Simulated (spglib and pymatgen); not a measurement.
## Sm$_{4}$CdPd in F-43m

```cif
data_Cd16Pd16Sm64
_chemical_formula_sum 'Sm64 Cd16 Pd16'
_space_group_name_H-M_alt 'F-43m'
_space_group_IT_number 216
_space_group_name_Hall 'F -4 2 3'
_cell_length_a 13.94944
_cell_length_b 13.94944
_cell_length_c 13.94944
_cell_angle_alpha 90.000
_cell_angle_beta 90.000
_cell_angle_gamma 90.000
loop_
_atom_site_label
_atom_site_type_symbol
_atom_site_symmetry_multiplicity
_atom_site_Wyckoff_symbol
_atom_site_fract_x
_atom_site_fract_y
_atom_site_fract_z
_atom_site_occupancy
Sm1 Sm 16 e 0.10227 0.10227 0.10227 1
Sm2 Sm 24 g 0.25000 0.25000 0.55878 1
Sm3 Sm 24 f 0.00000 0.00000 0.31502 1
Cd1 Cd 16 e 0.33056 0.33056 0.33056 1
Pd1 Pd 16 e 0.89400 0.89400 0.89400 1
```

Question: Decompose the zone-centre vibrations into irreducible representations and say which are IR or Raman active.

Answer: Point group -43m, 24 atoms in the primitive cell, 72 modes. Γ = 5A1 + 5E + 7T1 + 12T2. Acoustic: T2. IR active: 11T2. Raman active: 5A1 + 5E + 11T2. Silent: 7T1. (Labels as in phonopy's character tables, standard setting.)

The structure is the DFT-relaxed one (GGA, GGA+U or r2SCAN) of Materials Project entry mp-1208955. (spglib and pymatgen; tolerance 0.01 Å.)
